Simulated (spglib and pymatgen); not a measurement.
NaFe(WO₄)₂: one structure

```
CELL_PARAMETERS angstrom
     10.02599     0.00000     0.00000
      0.00000     5.82968     0.00000
     -0.08158     0.00000     5.07712
ATOMIC_POSITIONS crystal
  Na 0.50000 0.31226 0.25000
  Na 0.50000 0.68774 0.75000
  Fe 0.00000 0.33919 0.25000
  Fe 0.00000 0.66081 0.75000
  W  0.76444 0.82373 0.23953
  W  0.23556 0.17627 0.76047
  W  0.23556 0.82373 0.26047
  W  0.76444 0.17627 0.73953
  O  0.87488 0.87518 0.92262
  O  0.12512 0.12482 0.07738
  O  0.12512 0.87518 0.57738
  O  0.87488 0.12482 0.42262
  O  0.67098 0.90940 0.55144
  O  0.32902 0.09060 0.44856
  O  0.32902 0.90940 0.94856
  O  0.67098 0.09060 0.05144
  O  0.89247 0.62488 0.40850
  O  0.10753 0.37512 0.59150
  O  0.10753 0.62488 0.09150
  O  0.89247 0.37512 0.90850
  O  0.64592 0.37671 0.62145
  O  0.35408 0.62329 0.37855
  O  0.35408 0.37671 0.87855
  O  0.64592 0.62329 0.12145
```

### Question
Convert this structure to an XYZ file.

### Answer

```xyz
24
Lattice="10.0260 0.0000 0.0000 0.0000 5.8297 0.0000 -0.0816 0.0000 5.0771" Properties=species:S:1:pos:R:3 pbc="T T T"
Na     4.9926     1.8204     1.2693
Na     4.9518     4.0093     3.8078
Fe    -0.0204     1.9774     1.2693
Fe    -0.0612     3.8523     3.8078
W      7.6447     4.8021     1.2161
W      2.2997     1.0276     3.8610
W      2.3405     4.8021     1.3224
W      7.6039     1.0276     3.7547
O      8.6963     5.1020     4.6843
O      1.2481     0.7277     0.3929
O      1.2073     5.1020     2.9314
O      8.7371     0.7277     2.1457
O      6.6823     5.3015     2.7997
O      3.2622     0.5282     2.2774
O      3.2214     5.3015     4.8160
O      6.7230     0.5282     0.2612
O      8.9146     3.6429     2.0740
O      1.0298     2.1868     3.0031
O      1.0706     3.6429     0.4646
O      8.8738     2.1868     4.6126
O      6.4253     2.1961     3.1552
O      3.5191     3.6336     1.9219
O      3.4783     2.1961     4.4605
O      6.4661     3.6336     0.6166
```

The structure is the DFT-relaxed one (GGA, GGA+U or r2SCAN) of Materials Project entry mp-22076. (spglib and pymatgen; tolerance 0.01 Å.)
